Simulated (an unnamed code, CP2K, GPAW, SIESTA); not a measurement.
## One structure in several programs: Li2MgZrO4 (P1, 8 atoms in the cell)

Band-structure calculation.

```yaml
crystal:
  lattice:
    - [-2.13118, 2.13118, 4.52144]
    - [2.13118, -2.13118, 4.52144]
    - [2.13118, 2.13118, -4.52144]
  atoms:
    - { symbol: Li, position: [0.51007, 0.49633, 0.00461] }
    - { symbol: Li, position: [0.73799, 0.24347, 0.48966] }
    - { symbol: Mg, position: [0.25383, 0.74174, 0.49903] }
    - { symbol: Zr, position: [0.99986, 0.99779, 0.00690] }
    - { symbol: O, position: [0.76415, 0.77397, 0.99969] }
    - { symbol: O, position: [0.22434, 0.22366, 0.99029] }
    - { symbol: O, position: [0.01402, 0.52385, 0.49907] }
    - { symbol: O, position: [0.49574, 0.99919, 0.51075] }
```

Shared settings, as the unnamed code writes them: kpoints.mp_grid.grid = 4 4 5; scf.occupations.method = fermi_dirac; scf.occupations.width = 0.05 eV. Potentials and cutoffs stand in the table.

| code | model | gap along the path (eV) | smallest direct gap (eV) | cutoff |
|---|---|---|---|---|
| unnamed code | LDA (PW92), PAW files made with PBE | 3.05 | 3.17 | default |
| CP2K | LDA (Pade form), GPW, DZVP-MOLOPT-SR-GTH basis, GTH-PADE potentials (GTH_POTENTIALS) | 3.00 | 3.16 | grid 1000 Ry |
| SIESTA | LDA PW92, numerical atomic orbitals DZP, PseudoDojo LDA standard norm-conserving potentials (rewritten from UPF to PSML) | 2.86 | 2.99 | grid 400 Ry |
| GPAW | LDA (Perdew-Wang 92), GPAW PAW datasets LDA (gpaw-data 1.0.1) | 3.02 | 3.16 | 950 eV |

The spread over the programs that give each value: gap along the path within 0.19 eV; smallest direct gap within 0.18 eV.

CP2K and SIESTA use small atom-centred bases, whose incompleteness enters pressures, forces and empty levels differently from a plane-wave cutoff.

In the gap along the path, SIESTA stands apart from the plane-wave programs.

The starting cell comes from a database of computed structures (which also holds hypothetical and non-ambient phases and stackings), without a prior relaxation at this level. Its atoms were displaced at random from the sites of space group no. 119.

Keys are those of the unnamed code.
